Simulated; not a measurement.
Input file for the program: FCI/def2-SVP on NaH, a point of a bond scan (R = 2.823 Å).

Input for the program:
```yaml
crystal:
  periodic: [false, false, false]
  atoms:
    - {symbol: Na, position_ang: [-0.00000000, -0.00000000, -0.15682912]}
    - {symbol: H, position_ang: [0.00000000, 0.00000000, 2.66609501]}
basis:
  gaussian:
    orbitals: def2-SVP
magnetization: {spin_polarized: false}
correlation: {method: fci, electrons: outside_noble_gas}
```

Question: Give the final energy of this run.

Answer: -162.3260 hartree.
